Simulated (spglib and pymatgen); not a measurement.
LiMg₅ in Amm2

Space group Amm2 (No. 38); a = 5.121 Å, b = 3.149 Å, c = 16.308 Å, α = 90.00°, β = 90.00°, γ = 90.00°

```
atom  site  symmetry       x       y       z
----  ----  --------  ------  ------  ------
Li      2b       mm2  0.5000  0.5000  0.7222
Mg      2a       mm2  0.0000  0.0000  0.0001
Mg      2a       mm2  0.0000  0.0000  0.6682
Mg      2a       mm2  0.0000  0.0000  0.3317
Mg      2b       mm2  0.5000  0.5000  0.3870
Mg      2b       mm2  0.5000  0.5000  0.0574
```

### Question
Generate every atomic position in the conventional cell.

### Answer
12 atoms, in fractional coordinates:

```tsv
atom	x	y	z
Li	0.5000	0.0000	0.2222
Li	0.5000	0.5000	0.7222
Mg	0.0000	0.0000	0.0001
Mg	0.0000	0.5000	0.5001
Mg	0.0000	0.0000	0.6682
Mg	0.0000	0.5000	0.1682
Mg	0.0000	0.0000	0.3317
Mg	0.0000	0.5000	0.8317
Mg	0.5000	0.0000	0.8870
Mg	0.5000	0.5000	0.3870
Mg	0.5000	0.0000	0.5574
Mg	0.5000	0.5000	0.0574
```

The structure is the DFT-relaxed one (GGA, GGA+U or r2SCAN) of Materials Project entry mp-1094599. Analysis: spglib and pymatgen, 0.01 Å.
